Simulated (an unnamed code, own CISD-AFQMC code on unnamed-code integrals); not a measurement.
CH2Si, SMILES `[C]=[SiH2]` (near-degenerate triplet) (charge 0, multiplicity 3). This triplet lies within 0.05 eV of the relaxed singlet at the level B3LYP/cc-pVTZ // B3LYP-D3(BJ)/def2-TZVP (unnamed code).

Cartesian coordinates (Å):
SMILES: [SiH2]=[C]
```xyz
4

C      1.6932    -0.1493    -0.0642
Si    -0.0397     0.0035     0.2179
H     -0.7195     1.2894    -0.0766
H     -0.9340    -1.1436    -0.0770
```
Charge 0, spin multiplicity 3.

Frozen-core correlation energies in cc-pVTZ at a geometry from B3LYP-D3(BJ)/def2-TZVP, on an HF energy of -327.81766 Ha (<S^2> = 2.69). Wave-function levels are from the unnamed code, the walk from an own CISD-AFQMC code on the unnamed code integrals (time step 0.005/Ha, trial state from CCSD amplitudes, largest double 0.13).

```json
[
 {"level": "MP2", "correlation energy (mHa)": "-183.8"},
 {"level": "CCSD", "correlation energy (mHa)": "-229.2"},
 {"level": "CCSD(T)", "correlation energy (mHa)": "-240.7"}
]
```

Question: What correlation energy does phaseless AFQMC give, and where does it lie among these levels?

Answer: -242.3 ± 0.3 mHa (one standard error). AFQMC minus each level: MP2 -58.6 mHa, CCSD -13.1 mHa, CCSD(T) -1.6 mHa. The trial state is poor here (a large double or spin contamination), so the constraint can bias the walk beyond its error bar.
